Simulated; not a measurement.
## NaTaS3 (built on the sites of a database entry of NaNbO3): following an unstable mode

Wanted: the energy along a soft mode of NaTaS3 (built on the sites of a database entry of NaNbO3) and the structure at the end.

Calculated with an electronic-structure code; DFT PBEsol, scalar-relativistic, plane waves, PAW.

This is a report of a sequence of runs, with most program output left out.

The structure was built from a prototype and need not be the compound's stable phase.

## Step 1: The structure

It takes space group Pm-3m (No. 221, cubic). The conventional cell has a = 4.785 Å, b = 4.785 Å, c = 4.785 Å, α = 90.00°, β = 90.00°, γ = 90.00°. Nearest to Na lie 12 S at 3.38 Å. Nearest to Ta lie 6 S at 2.39 Å. Nearest to S lie 2 Ta at 2.39 Å and 4 Na at 3.38 Å. Farther neighbours and most contacts between anions are not listed.

As a file:

```cif
data_structure
_symmetry_space_group_name_H-M 'Pm-3m'
_symmetry_Int_Tables_number 221
_cell_length_a 4.7850
_cell_length_b 4.7850
_cell_length_c 4.7850
_cell_angle_alpha 90.000
_cell_angle_beta 90.000
_cell_angle_gamma 90.000
_cell_volume 109.56
loop_
_atom_site_label
_atom_site_type_symbol
_atom_site_symmetry_multiplicity
_atom_site_Wyckoff_symbol
_atom_site_fract_x
_atom_site_fract_y
_atom_site_fract_z
_atom_site_occupancy
Na1 Na 1 a 0.00000 0.00000 0.00000 1
Ta1 Ta 1 b 0.50000 0.50000 0.50000 1
S1 S 3 c 0.50000 0.50000 0.00000 1
```

## Step 2: Phonons on a q mesh

The cell comes from relaxations at this level that are not shown. Stability and thermal properties need the whole zone. Linear response on a 2×2×2 q mesh gives force constants as far as a supercell of that size would.

The input, input.yaml:

```yaml
crystal:
  lattice:
    - [4.7850491374, 0.0, 0.0]
    - [0.0, 4.7850491374, 0.0]
    - [0.0, 0.0, 4.7850491374]
  atoms:
    - { symbol: Na, position: [0.0, 0.0, 0.0] }
    - { symbol: Ta, position: [0.5, 0.5, 0.5] }
    - { symbol: S, position: [0.5, 0.5, 0.0] }
    - { symbol: S, position: [0.0, 0.5, 0.5] }
    - { symbol: S, position: [0.5, 0.0, 0.5] }
kpoints:
  mp_grid: { grid: [8, 8, 8] }
hamiltonian:
  xc: pbesol
scf:
  occupations: { method: methfessel_paxton, width: 0.15 }
output:
  eigenvalues: true
phonons:
  method: dfpt
  qmesh: [2, 2, 2]
  temperatures: { t_max: 1000, t_step: 50 }
  qpath:
    path:
      - [[0.0, 0.0, 0.0], [0.0, 0.5, 0.0], [0.5, 0.5, 0.0], [0.0, 0.0, 0.0], [0.5, 0.5, 0.5], [0.0, 0.5, 0.0]]
      - [[0.5, 0.5, 0.5], [0.5, 0.5, 0.0]]
    npoints: 10
```

Run with:

```bash
$ dft run input.yaml --threads 4 --pin off --max-ram 7168MiB --backend cpu --events-out ev --progress --plain --runs-dir out
```

Wall time 2.8 min (4 threads of Arm Neoverse V1, shared host); peak memory 1.1 GiB.

This step gave:

- volume per atom: 21.91 Å³
- gap on the k-mesh: 0 eV
- sum-rule residual before enforcement: 1.23e-4 eV/Å²
- lowest frequency on the path: -184.6 cm⁻¹
- point group: m-3m
- highest frequency on the path or at a solved wavevector: 508.5 cm⁻¹
- highest optical mode at the zone centre (no LO-TO term): 353.5 cm⁻¹
- lowest optical zone-centre mode: -30.09 cm⁻¹
- lowest mode on the q mesh (acoustic modes at Γ apart): -184.6 cm⁻¹

Frequencies (cm⁻¹) solved at each irreducible wavevector; negative means imaginary. Frequencies by wavevector, by row:

```
q in reciprocal lattice units  star  mode 1  mode 2  mode 3  mode 4  mode 13  mode 14  mode 15
                        0 0 0     1   -30.1   -30.1   -30.1       0    353.5    353.5    353.5
                     0 0 -0.5     3   -23.7   -23.7   -19.6   -19.6      350      350      451
                  0 -0.5 -0.5     3  -110.7   -31.4   -12.5     7.7    209.5    346.7    483.7
               -0.5 -0.5 -0.5     1  -184.6  -184.6  -111.1  -111.1    206.2    206.2    508.4
```

Interpolated from a 2×2×2 q mesh. Phonon branches along the path, in cm⁻¹:

```
    point  branch 1  branch 2  branch 3  branch 4  branch 12  branch 13  branch 14  branch 15
        Γ       -30       -30       -30         0         88        354        354        354
  halfway       -28       -28        -4        -4        144        352        352        402
        X       -24       -24       -20       -20        197        350        350        451
  halfway       -50       -26       -19       -16        204        273        349        471
        M      -111       -31       -12         8        186        210        347        484
  halfway       -30       -25       -16         9        177        311        350        440
        Γ       -30       -30       -30         0         88        354        354        354
  halfway       -42       -42       -22        21        182        285        285        474
        R      -185      -185      -111      -111        206        206        206        508
  halfway       -58       -45       -31       -18        206        224        254        495
        X       -24       -24       -20       -20        197        350        350        451
jump to R      -185      -185      -111      -111        206        206        206        508
  halfway      -111       -56       -46       -46        198        198        208        505
        M      -111       -31       -12         8        186        210        347        484
```

Symmetry leaves 4 wavevectors to solve. The lowest mode among them, the acoustic zeros apart, lies at q = (-0.5, -0.5, -0.5) and is imaginary, 184.6i cm⁻¹, so the energy falls along it.

## Step 3: The mode frozen in, largest atomic shift 0 Å

The mode followed lies at q = (-0.5, -0.5, -0.5) with frequency 111.1i cm⁻¹ and is 3-fold degenerate, one of the unstable modes though not the softest. At small amplitude the distorted cell has space group no. 74 by a symmetry search on the positions. The undistorted cell that holds it gives the zero of energy on the same k mesh.

System of this step: NaTaS3 (built on the sites of a database entry of NaNbO3). It takes space group Pm-3m (No. 221, cubic). The conventional cell has a = 4.785 Å, b = 4.785 Å, c = 4.785 Å, α = 90.00°, β = 90.00°, γ = 90.00°. Nearest to Na lie 12 S at 3.38 Å. Nearest to Ta lie 6 S at 2.39 Å. Nearest to S lie 2 Ta at 2.39 Å and 4 Na at 3.38 Å. Farther neighbours and most contacts between anions are not listed.

The input, input.yaml:

```yaml
crystal:
  lattice:
    - [4.7850491374, 4.7850491374, 0.0]
    - [4.7850491374, 0.0, 4.7850491374]
    - [4.7850491374, 0.0, -4.7850491374]
  atoms:
    - { symbol: Na, position: [0.0, 0.0, 0.0] }
    - { symbol: Na, position: [0.0, 0.5, 0.5] }
    - { symbol: Ta, position: [0.5, 0.25, 0.75] }
    - { symbol: Ta, position: [0.5, 0.75, 0.25] }
    - { symbol: S, position: [0.5, 0.0, 0.0] }
    - { symbol: S, position: [0.5, 0.5, 0.5] }
    - { symbol: S, position: [0.5, 0.0, 0.5] }
    - { symbol: S, position: [0.5, 0.5, 0.0] }
    - { symbol: S, position: [0.0, 0.5, 0.0] }
    - { symbol: S, position: [0.0, 0.0, 0.5] }
kpoints:
  mp_grid: { grid: [8, 8, 8] }
hamiltonian:
  xc: pbesol
scf:
  occupations: { method: methfessel_paxton, width: 0.15 }
output:
  forces: true
  stress: true
  eigenvalues: true
```

Wall time 4.8 s (4 threads); peak memory 0.73 GiB; 18 s of CPU time.

Numbers from this step:

| Property | Result |
| --- | --- |
| pressure | -0.1594 GPa |
| gap on the k-mesh | 0.03281 eV |
| energy from the undistorted cell | 0 meV/atom |

The run ends at a pressure of -0.16 GPa.

## Step 4: The mode frozen in, largest atomic shift 0.6 Å

The atoms are moved along the unstable eigenvector, the largest shift by 0.6 Å, with the cell fixed.

The input, input.yaml:

```yaml
crystal:
  lattice:
    - [4.7850491374, 4.7850491374, 0.0]
    - [4.7850491374, 0.0, 4.7850491374]
    - [4.7850491374, 0.0, -4.7850491374]
  atoms:
    - { symbol: Na, position: [0.0, 0.0, 0.0] }
    - { symbol: Na, position: [0.0, 0.5, 0.5] }
    - { symbol: Ta, position: [0.5, 0.25, 0.75] }
    - { symbol: Ta, position: [0.5, 0.75, 0.25] }
    - { symbol: S, position: [0.5886645166, -0.0886645166, -0.0886645166] }
    - { symbol: S, position: [0.4113354834, 0.5886645166, 0.5886645166] }
    - { symbol: S, position: [0.5, 0.0443322583, 0.4556677417] }
    - { symbol: S, position: [0.5, 0.4556677417, 0.0443322583] }
    - { symbol: S, position: [0.0, 0.4556677417, 0.0443322583] }
    - { symbol: S, position: [0.0, 0.0443322583, 0.4556677417] }
kpoints:
  mp_grid: { grid: [8, 8, 8] }
hamiltonian:
  xc: pbesol
scf:
  occupations: { method: methfessel_paxton, width: 0.15 }
output:
  forces: true
  stress: true
  eigenvalues: true
```

Wall time 16 s (4 threads); peak memory 1.1 GiB; 64 s of CPU time.

This step gave:

```
pressure                         : -3.971 GPa
gap on the k-mesh                : 0 eV
energy from the undistorted cell : -51.58 meV/atom
```

The energy, extrapolated to zero smearing, is -51.58 meV/atom against the undistorted cell.

The run ends at a pressure of -3.97 GPa, with forces up to 0.16 eV/Å.

## Step 5: Energy along the mode, all amplitudes (two of the runs are shown above)

An imaginary frequency means negative curvature, so the energy should fall and then rise again as anharmonic terms take over.

Numbers from this step:

```
depth at the lowest point sampled  : 51.58 meV/atom
largest atomic shift at that point : 0.6 Å
```

The energy from the parent by largest atomic shift:

```
largest atomic shift (Å)  energy from the parent (meV/atom)
                   0.000                                  0
                   0.040                             -0.364
                   0.080                              -1.46
                   0.140                              -4.47
                   0.220                              -11.0
                   0.320                              -22.9
                   0.450                              -40.0
                   0.600                              -51.6
```

Displacement at unit largest shift by atom:

```
atom   x (Å)   y (Å)   z (Å)   size
 Na1   0.000   0.000   0.000  0.000
 Na2   0.000   0.000   0.000  0.000
 Ta3   0.000   0.000   0.000  0.000
 Ta4   0.000   0.000   0.000  0.000
  S5  -0.707   0.707   0.000  1.000
  S6   0.707  -0.707   0.000  1.000
  S7   0.000   0.000   0.707  0.707
  S8   0.000   0.000  -0.707  0.707
  S9   0.000   0.000  -0.707  0.707
 S10   0.000   0.000   0.707  0.707
```

The lowest of the steps tried is the last one, at 0.6 Å, 51.6 meV/atom below the parent; the bottom of the well need not coincide with a step.

## Step 6: Relaxation from the frozen mode

Starting from the lowest point found, all atoms and the cell are let go, so that strain and other modes of the same symmetry can join in.

input.yaml, as its differences from that of step 4:

```diff
@@ -26 +26,6 @@
   eigenvalues: true
+relax:
+  adjacent_minimum: "off"
+  f_tol: 0.002
+  max_steps: 120
+  cell: { stress_tol: 0.03 }
```

The job ended after 2.4 min (4 threads; peak memory 1.1 GiB; 9.5 min of CPU time).

The steps of the relaxation:

```
step  energy less that of the first step (eV)  largest force component (eV/Å)  pressure (GPa)  volume (Å³)
   1                                   0.0000                          0.1411           -3.97       219.12
   2                                  -0.2051                          0.2707            1.23       204.84
   3                                  -0.2924                          0.1067            0.44       203.59
   4                                  -0.2897                          0.1404           -0.20       203.55
   5                                  -0.3013                          0.0125            0.00       203.77
   6                                  -0.3013                          0.0138            0.01       203.79
   7                                  -0.3014                          0.0008            0.00       203.80
  8*                                  -0.3004                          0.0007            0.00       203.80
```

Relaxation steps marked * repeat the geometry before them on a plane-wave basis chosen anew for their cell, so energy and pressure can jump there. Relaxation steps 4, 6 were tried and not accepted.

The run keeps the 8 symmetry operations that it works with, so distortions that break them were not tested.

```
conventional cell, symmetrised  before  after  change
                         a (Å)   6.767  6.706  -0.9 %
                         b (Å)   9.570  9.199  -3.9 %
                         c (Å)   6.767  6.607  -2.4 %
              volume (Å³/atom)   21.91  20.38  -7.0 %
```

The atoms that moved most (Å, as changes of fractional coordinates times the final cell):

```
atom      dx      dy      dz  length
  S9   0.000   0.000  -0.149   0.149
  S8   0.000   0.000  -0.149   0.149
 S10   0.000   0.000   0.149   0.149
  S7   0.000   0.000   0.149   0.149
  S5  -0.096   0.096   0.000   0.136
  S6   0.096  -0.096   0.000   0.136
 Na2  -0.093   0.093   0.000   0.132
 Na1   0.093  -0.093   0.000   0.132
```

Final coordinates:

```cif
data_structure
_symmetry_space_group_name_H-M 'P 1'
_symmetry_Int_Tables_number 1
_cell_length_a 6.7060
_cell_length_b 6.5812
_cell_length_c 6.5812
_cell_angle_alpha 88.678
_cell_angle_beta 59.371
_cell_angle_gamma 59.371
_cell_volume 203.80
loop_
_atom_site_label
_atom_site_type_symbol
_atom_site_fract_x
_atom_site_fract_y
_atom_site_fract_z
_atom_site_occupancy
Na1 Na 0.98000 0.02000 0.02000 1
Na2 Na 0.02000 0.48000 0.48000 1
Ta3 Ta 0.50000 0.25000 0.75000 1
Ta4 Ta 0.50000 0.75000 0.25000 1
S5 S 0.60923 0.89077 0.89077 1
S6 S 0.39077 0.60923 0.60923 1
S7 S 0.50000 0.06051 0.43949 1
S8 S 0.50000 0.43949 0.06051 1
S9 S 0.00000 0.43949 0.06051 1
S10 S 0.00000 0.06051 0.43949 1
```

This step gave:

```yaml
pressure: -0.002110 GPa
volume_per_atom: 20.38 Å³
```

The distorted start has space group Imma; the relaxation ends in Imma.

## Step 7: The phases reached

The phases reached along the modes that were followed are set side by side.

Energies are those of the first relaxation, on the mesh of the frozen mode; space group, volume and gap are those of the last relaxation. Phases, by row:

```
                   mode frozen in  space group  energy from parent (meV/atom)  volume (Å³/atom)  gap on mesh (eV)  lowest zone-centre optical mode (cm⁻¹)  largest shift (Å)
                           parent        Pm-3m                              0             21.91                 0                                       –                  –
q = (-0.5, -0.5, -0.5), 185i cm⁻¹       I4/mmm                          -0.84             21.91             0.059                                       –              0.042
q = (-0.5, -0.5, -0.5), 185i cm⁻¹       I4/mcm                          -0.89             21.91             0.102                                       –              0.038
q = (-0.5, -0.5, -0.5), 185i cm⁻¹       I4/mcm                          -0.89             21.91             0.102                                       –              0.038
q = (-0.5, -0.5, -0.5), 111i cm⁻¹       I4/mcm                         -85.99             20.09                 0                                       –               0.79
q = (-0.5, -0.5, -0.5), 111i cm⁻¹         R-3c                         -73.73             20.52                 0                                       –              0.592
q = (-0.5, -0.5, -0.5), 111i cm⁻¹         Imma                         -81.59             20.38                 0                                       –              0.722
```

## Step 8: Summary of results

| Quantity | Value |
| --- | --- |
| unstable mode of the parent | q = (-0.5, -0.5, -0.5), 111i cm⁻¹ |
| depth at the lowest point sampled | 51.6 meV/atom |
| largest atomic shift at that point | 0.6 Å |
| space group reached (within 0.01 Å) | Imma |
| energy gained over the parent (first relaxation, on the mesh of the frozen mode) | 81.6 meV/atom |
| volume per atom, phase reached | 20.4 Å³ |

In words: Along this mode the structure falls into Imma, 81.6 meV/atom below the parent. At the parent's cell the well is 51.58 meV/atom deep on the steps tried, with its lowest point at a shift of 0.6 Å. That is the last step tried, so the steps alone don't bracket the bottom of the well. Relaxing atoms and cell changes the gain by +30.00 meV/atom against the lowest step (energies at zero smearing). The modes of the phase reached were not computed on this path. Of the 6 patterns followed to their end from this parent, this one ends 4.41 meV/atom above the lowest, I4/mcm. Each path keeps the symmetry of its pattern, so a lower phase may lie along a pattern not tried. With no gap, or one that is small against the smearing, the frequencies hang on the k mesh and the smearing, most of all near Kohn anomalies. Spin-orbit coupling is left out, which can matter for the heavy elements here. The starting cell was built on a prototype and not taken from a measurement, so the phase need not exist.

[Logs are printed without paths, hosts, clocks, repeated set-up lines and the standing remarks that a program may print on its own settings, such as how far it seeks lower states.]

[Hosts, paths, dates, database ids (printed as entryN), source tags and the programs' standing remarks are cut or masked in the printed files.]
